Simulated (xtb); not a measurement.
C$_{3}$H$_{8}$ClGe, doublet, geometry from GFN2-xTB. Base run: GFN2-xTB (xtb 6.7.1).

xtb was given this input:
```
$ xtb mol.xyz --gfn 2 --uhf 1 --json

# file mol.xyz
13

C     -0.68305837     1.77176368    -0.77881214
Ge    -0.07393345     0.02819388    -0.25814201
C      1.57475739    -0.53778847    -1.23747980
C     -1.48542404    -1.37348655    -0.45651371
Cl     0.42643528     0.12953197     1.80601347
H     -0.72044357     2.59780372    -0.09191640
H     -1.00750360     1.98572929    -1.78079424
H      2.38128154     0.16622811    -1.05817881
H      1.88766370    -1.51913946    -0.89391273
H      1.38305960    -0.58433370    -2.30430997
H     -1.09660135    -2.33504469    -0.13520646
H     -2.35020708    -1.12802580     0.15193832
H     -1.79842851    -1.45039674    -1.49247025
```

The base run was repeated with changes; each row names its change, and settings that it needs were set with it.

```tsv
change	ΔE vs base (kcal/mol)	dipole (D)	G_solv (kcal/mol)	SCF cycles
base	0.000	2.88	-	13
gbsa = methanol	-5.55	3.30	-6.15	14
acc = 30	0.000	2.88	-	10
alpb = ch2cl2	-6.33	3.17	-6.58	13
```

ALPB and GBSA are two models with their own fitted parameters for each solvent, which aren't always the measured dielectric constant.
